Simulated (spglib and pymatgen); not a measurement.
# Rb(Nb3S4)2 structure problem

A powder of Rb(Nb3S4)2 is trigonal.

Simulated powder pattern, Mo Kα, λ = 0.71073 Å (kinematic, ideal powder, no thermal factors, no anomalous dispersion; the 18 strongest lines at most, above 1 %, up to 2θ = 45°):

```csv
2θ (°),I/Imax (%)
4.80,46
9.62,40
12.73,29
12.90,34
15.37,14
17.38,45
17.51,100
18.80,17
20.59,35
22.15,33
24.06,11
24.28,11
26.99,9.6
28.37,19
29.84,14
32.93,12
36.28,23
42.19,10
```

Question: What lattice and cell parameters give these lines?

Answer: Centring P, a = b = 9.790 Å, c = 3.409 Å, α = β = 90.00°, γ = 120.00°. Lines: 4.80° (1 0 -1 0), 9.62° (2 0 -2 0), 12.73° (1 2 -3 0)+(2 1 -3 0), 12.90° (0 1 -1 1)+(1 0 -1 1), 15.37° (0 2 -2 1)+(2 0 -2 1), 17.38° (3 1 -4 0)+(1 3 -4 0), 17.51° (2 1 -3 1)+(3 -2 -1 1), 18.80° (0 3 -3 1)+(3 0 -3 1), 20.59° (4 -2 -2 1)+(2 2 -4 1), 22.15° (1 4 -5 0)+(4 1 -5 0), 24.06° (0002), 24.28° (3 2 -5 1)+(5 -3 -2 1), 26.99° (5 1 -6 0)+(1 5 -6 0), 28.37° (6 -4 -2 1)+(6 -2 -4 1), 29.84° (3 1 -4 2)+(4 -3 -1 2), 32.93° (1 4 -5 2)+(5 -1 -4 2), 36.28° (3 5 -8 1)+(7 0 -7 1), 42.19° (8 -3 -5 2)+(3 5 -8 2). The structure behind the pattern has space group P-3 (No. 147); the lines alone need not fix it.

Structure: Materials Project mp-1219680, relaxed with DFT. Worked out with spglib and pymatgen to 0.01 Å.
